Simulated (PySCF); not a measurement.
Gas-phase reaction: 2 GeH₂Cl₂ + GeH₂ ⇌ 2 GeH₃ + GeCl₄

Method: PySCF energies plus ideal-gas RRHO corrections (1 bar). † marks an energy on the PBE0/def2-TZVP geometry and frequencies. MP2 freezes the core. Open shells (unrestricted): GeH₃ (multiplicity 2); the rest are closed-shell singlets. Ge: all electrons, no relativistic terms. GeH₂, GeH₃: computed as isolated molecules; such fragments, hydroxides, amides, oligomers or adducts are transient or little studied in the gas. MP2 isn't extrapolated to the basis-set limit.

ωB97X-V/def2-TZVP† gives ΔH°(298 K) = 119 kJ.

Task: What do ωB97M-V/def2-TZVP†, MP2/def2-SVP†, PBE0/def2-QZVP† give?

Result: ωB97M-V/def2-TZVP†: 116 kJ; MP2/def2-SVP†: 77 kJ; PBE0/def2-QZVP†: 101 kJ. For scale, ΔH°(298 K) is 119 kJ at this level, 116 kJ at ωB97M-V/def2-TZVP†, and runs from 69 to 264 kJ over the 20 levels computed.
